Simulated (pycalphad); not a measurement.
An equivalent pycalphad script:

```python
from pycalphad import Database, equilibrium, calculate, variables as v
import numpy as np
db = Database('COST507.tdb')
comps = ['CU', 'CR', 'VA']
phases = ['BCC_A2', 'FCC_A1', 'LIQUID']
eq = equilibrium(db, comps, phases, {v.X('CR'): 0.807, v.T: np.arange(2400, 499, -50), v.P: 101325, v.N: 1}, output=['HM', 'SM'])
```

CALPHAD calculation (pycalphad, COST 507 light-alloy database (1999)), 1 atm. These are 1990s assessments: newer ones move some temperatures and phases. Amounts are mole fractions of atoms. Kinetics are ignored, which matters at the lower temperatures.

Results at three of the temperatures:

```
T = 2400.00 K, P = 101325 Pa, N = 1 mol of atoms
G = -154714 J/mol, H = 103851 J/mol, S = 107.74 J/(mol K)  (SER reference)
chemical potentials (J/mol): Cu -183744, Cr -147771
phase             fraction      x(Cu)      x(Cr)
LIQUID              1.0000     0.1930     0.8070
```

```
T = 1450.00 K, P = 101325 Pa, N = 1 mol of atoms
G = -67749 J/mol, H = 37711 J/mol, S = 72.73 J/(mol K)  (SER reference)
chemical potentials (J/mol): Cu -79452, Cr -64950
phase             fraction      x(Cu)      x(Cr)
BCC_A2              0.8009    4.7e-08     1.0000
LIQUID              0.1991     0.9695     0.0305
```

```
T = 800.00 K, P = 101325 Pa, N = 1 mol of atoms
G = -27636 J/mol, H = 13299 J/mol, S = 51.17 J/(mol K)  (SER reference)
chemical potentials (J/mol): Cu -33897, Cr -26138
phase             fraction      x(Cu)      x(Cr)
BCC_A2              0.8070   5.56e-14     1.0000
FCC_A1              0.1930     1.0000   2.24e-05
```

Changes of the phase set, refined by bisection:

| T (K) | phases above | phases below |
|---|---|---|
| 1980.3 | liquid | bcc + liquid |
| 1347.9 | bcc + liquid | bcc + fcc |

FCC_A1 is fcc; BCC_A2 is bcc.
